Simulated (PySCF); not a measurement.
Gas-phase reaction: 2 Se(CH3)2 = CSe2 + C3H6 (propylene) + 6 H

Computed with PySCF and rigid-rotor harmonic-oscillator thermochemistry at 1 bar. † marks an energy on the PBE0/def2-TZVP geometry and frequencies; other levels use their own. CCSD(T) freezes the core. 6-31G* has spherical d functions here. Open shells (unrestricted): H (multiplicity 2); the rest are closed-shell singlets. B3LYP is the form with VWN-RPA correlation. Se: all electrons, no relativistic terms. CCSD(T) isn't extrapolated to the basis-set limit; its ΔH°(298 K) is 1459.7 kJ in def2-SVP and 1553.9 kJ in def2-TZVPP. The harmonic model lacks anharmonicity and excited electronic states, which grow with temperature; levels with a mode under 35 cm⁻¹ are left out. Internal rotation in Se(CH3)2, C3H6 (propylene) is treated as a harmonic vibration of one conformer, which makes the entropy rough.

ΔH° and ΔS° at 298 K: B3LYP/6-31G* 1552 kJ, 613 J/K; BLYP/def2-TZVP† 1473 kJ, 615 J/K; CCSD(T)/def2-SVP† 1460 kJ, 615 J/K.

Task: With the heat capacities included, give log10 K (1 bar) at 500, 1000, 1600, 1800, 2500 K from B3LYP/6-31G*, BLYP/def2-TZVP†, CCSD(T)/def2-SVP†.

Result: 
| T (K) | B3LYP/6-31G* | BLYP/def2-TZVP† | CCSD(T)/def2-SVP† |
|---|---|---|---|
| 500 | -129.6 | -121.2 | -119.9 |
| 1000 | -47.2 | -43.0 | -42.3 |
| 1600 | -16.0 | -13.3 | -12.9 |
| 1800 | -10.1 | -7.8 | -7.4 |
| 2500 | 2.9 | 4.6 | 4.8 |
